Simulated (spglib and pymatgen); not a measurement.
La3Dy in I4/mmm

Space group I4/mmm (No. 139); a = b = 5.234 Å, c = 10.473 Å, α = β = γ = 90.00°

```
atom  site  symmetry       x       y       z
----  ----  --------  ------  ------  ------
La      4d      -4m2  0.0000  0.5000  0.2500
La      2b     4/mmm  0.0000  0.0000  0.5000
Dy      2a     4/mmm  0.0000  0.0000  0.0000
```

**Question.** How many optical modes are there at Γ, of which symmetry, and which show in IR and Raman spectra?

**Answer.** Point group 4/mmm, 4 atoms in the primitive cell, 12 modes. Γ = B1g + Eg + 3A2u + 3Eu. Acoustic: A2u + Eu. IR active: 2A2u + 2Eu. Raman active: B1g + Eg. Silent: none. (Labels as in phonopy's character tables, standard setting.)

Structure: Materials Project mp-972908, relaxed with DFT. (spglib and pymatgen; tolerance 0.01 Å.)
